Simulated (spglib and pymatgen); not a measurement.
CdInGaS4 in P-3m1

Space group P-3m1 (No. 164); a = b = 3.9137 Å, c = 25.3619 Å, α = β = 90.00°, γ = 120.00°

| atom | site | symmetry | x | y | z |
|---|---|---|---|---|---|
| Cd | 2c | 3m. | 0.0000 | 0.0000 | 0.2461 |
| In | 2d | 3m. | 0.6667 | 0.3333 | 0.3975 |
| Ga | 2d | 3m. | 0.3333 | 0.6667 | 0.1023 |
| S | 2d | 3m. | 0.3333 | 0.6667 | 0.4425 |
| S | 2d | 3m. | 0.6667 | 0.3333 | 0.3029 |
| S | 2d | 3m. | 0.6667 | 0.3333 | 0.0656 |
| S | 2d | 3m. | 0.3333 | 0.6667 | 0.1896 |

### Question
Expand the sites to the full conventional cell.

### Answer
14 atoms, in fractional coordinates:

```
atom       x       y       z
----  ------  ------  ------
Cd    0.0000  0.0000  0.2461
Cd    0.0000  0.0000  0.7539
In    0.3333  0.6667  0.6025
In    0.6667  0.3333  0.3975
Ga    0.3333  0.6667  0.1023
Ga    0.6667  0.3333  0.8977
S     0.3333  0.6667  0.4425
S     0.6667  0.3333  0.5575
S     0.3333  0.6667  0.6971
S     0.6667  0.3333  0.3029
S     0.3333  0.6667  0.9344
S     0.6667  0.3333  0.0656
S     0.3333  0.6667  0.1896
S     0.6667  0.3333  0.8104
```

Structure: Materials Project mp-630773, relaxed with DFT. Worked out with spglib and pymatgen to 0.01 Å.
